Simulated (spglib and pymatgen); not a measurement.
Total pair distribution g(r) of the ideal crystal, all pairs weighted alike, broadened by a Gaussian of σ = 0.08 Å:

(r (Å), g(r)): (1.7, 0.00); (1.8, 0.01); (1.9, 0.22); (2.0, 1.49); (2.1, 2.70); (2.2, 1.57); (2.3, 0.77); (2.4, 1.07); (2.5, 2.89); (2.6, 3.59); (2.7, 1.17); (2.8, 0.65); (2.9, 0.91); (3.0, 0.37); (3.1, 0.08); (3.2, 0.22); (3.3, 0.33); (3.4, 0.46); (3.5, 0.83); (3.6, 0.75); (3.7, 0.69); (3.8, 0.75); (3.9, 1.50); (4.0, 1.79); (4.1, 1.18); (4.2, 1.16); (4.3, 1.16); (4.4, 1.38); (4.5, 1.79); (4.6, 1.22); (4.7, 0.35); (4.8, 0.55); (4.9, 1.03); (5.0, 1.00); (5.1, 1.21); (5.2, 0.96); (5.3, 0.70); (5.4, 0.54); (5.5, 0.77); (5.6, 1.01); (5.7, 1.22); (5.8, 1.11); (5.9, 1.30); (6.0, 1.34)

Problem. Which structure gives this pair distribution?
(A) Sm(CoB)4, P4₂/n, origin choice 1 (No. 86), a = b = 6.9748 Å, c = 3.7722 Å, α = β = γ = 90.00°
(B) Co4SnSb12, Im-3 (No. 204), a = b = c = 9.1977 Å, α = β = γ = 90.00°
(C) Co22B6Sb, Fm-3m (No. 225), a = b = c = 10.5331 Å, α = β = γ = 90.00°

Solution. C, Co22B6Sb, Fm-3m (No. 225), a = b = c = 10.5331 Å, α = β = γ = 90.00°

Other candidates: Co4SnSb12, DFT-relaxed, Materials Project mp-15868; Sm(CoB)4, DFT-relaxed, Materials Project mp-1105839.

The structure is the DFT-relaxed one (GGA, GGA+U or r2SCAN) of Materials Project entry mp-1194407. Worked out with spglib and pymatgen to 0.01 Å.
